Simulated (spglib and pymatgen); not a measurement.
# TbVB₄ in Pbam

Space group Pbam (No. 55); a = 6.014 Å, b = 11.644 Å, c = 3.452 Å, α = β = γ = 90.00°

```tsv
atom	site	symmetry	x	y	z
Tb	4g	..m	0.1240	0.1515	0.0000
V	4g	..m	0.1268	0.4172	0.0000
B	4h	..m	0.4767	0.1916	0.5000
B	4h	..m	0.2852	0.3147	0.5000
B	4h	..m	0.3632	0.4675	0.5000
B	4h	..m	0.3856	0.0472	0.5000
```

All B atoms are moved by 0.15 Å along [100], the rest is kept.

Problem. Give the symmetry of the changed crystal and its independent sites.

Solution. Orthorhombic, point group mm2 (order 4, from 8), Pearson symbol oP24. Geometry alone; nothing is said of energy. Sites in one of the equivalent settings:

Space group Pmc2₁ (No. 26); a = 3.452 Å, b = 11.644 Å, c = 6.014 Å, α = 90.00°, β = 90.00°, γ = 90.00°

| atom | site | symmetry | x | y | z |
|---|---|---|---|---|---|
| Tb | 2a | m.. | 0.0000 | 0.5985 | 0.1240 |
| Tb | 2a | m.. | 0.0000 | 0.0985 | 0.3760 |
| V | 2a | m.. | 0.0000 | 0.3328 | 0.1268 |
| V | 2a | m.. | 0.0000 | 0.1672 | 0.8732 |
| B | 2b | m.. | 0.5000 | 0.4416 | 0.0016 |
| B | 2b | m.. | 0.5000 | 0.0584 | 0.0483 |
| B | 2b | m.. | 0.5000 | 0.4353 | 0.3101 |
| B | 2b | m.. | 0.5000 | 0.0647 | 0.7398 |
| B | 2b | m.. | 0.5000 | 0.2825 | 0.3881 |
| B | 2b | m.. | 0.5000 | 0.2175 | 0.6617 |
| B | 2b | m.. | 0.5000 | 0.7028 | 0.4106 |
| B | 2b | m.. | 0.5000 | 0.2028 | 0.1393 |

Structure: Materials Project mp-867309, relaxed with DFT. By spglib and pymatgen, symprec 0.01 Å.
